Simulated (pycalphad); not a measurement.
An equivalent pycalphad script:

```python
from pycalphad import Database, equilibrium, calculate, variables as v
import numpy as np
db = Database('COST507.tdb')
comps = ['CE', 'AL', 'VA']
phases = ['AL11_CEND3H', 'AL11_CEND3L', 'AL2_CEND', 'AL3_CEND', 'AL_CEND', 'AL_CEND3H', 'AL_CEND3L', 'BCC_A2', 'FCC_A1', 'LIQUID']
eq = equilibrium(db, comps, phases, {v.X('AL'): 0.61, v.T: np.arange(1750, 499, -40), v.P: 101325, v.N: 1}, output=['HM', 'SM'])
```

Computed with pycalphad from the COST 507 light-alloy database (1999), at 1 atm. The database dates from 1999; later assessments differ in places, in temperatures and in the compounds included. Amounts are mole fractions of atoms. Diffusion is slow at the low end, where real alloys seldom reach equilibrium.

Results at three of the temperatures:

```
T = 910.00 K, P = 101325 Pa, N = 1 mol of atoms
G = -90112 J/mol, H = -32056 J/mol, S = 63.80 J/(mol K)  (SER reference)
chemical potentials (J/mol): Ce -87549, Al -91750
phase             fraction      x(Ce)      x(Al)
AL2_CEND            0.6600     0.3333     0.6667
AL_CEND             0.3400     0.5000     0.5000
```

```
T = 710.00 K, P = 101325 Pa, N = 1 mol of atoms
G = -78138 J/mol, H = -38551 J/mol, S = 55.76 J/(mol K)  (SER reference)
chemical potentials (J/mol): Ce -70822, Al -82816
phase             fraction      x(Ce)      x(Al)
AL2_CEND            0.6600     0.3333     0.6667
AL_CEND             0.3400     0.5000     0.5000
```

```
T = 550.00 K, P = 101325 Pa, N = 1 mol of atoms
G = -69805 J/mol, H = -43306 J/mol, S = 48.18 J/(mol K)  (SER reference)
chemical potentials (J/mol): Ce -58770, Al -76860
phase             fraction      x(Ce)      x(Al)
AL2_CEND            0.6600     0.3333     0.6667
AL_CEND             0.3400     0.5000     0.5000
```

Changes of the phase set, refined by bisection:

```json
[
 {"T (°C)": "1456.7", "phases above": "LIQUID", "phases below": "AL2_CEND + LIQUID"},
 {"T (°C)": "842 ± 1", "phases above": "AL2_CEND + LIQUID", "phases below": "AL2_CEND + AL_CEND"}
]
```

Database names, with the compositions (at.%) that they take in these runs: AL2_CEND: Al 67 Ce 33; AL_CEND: Ce 50 Al 50.
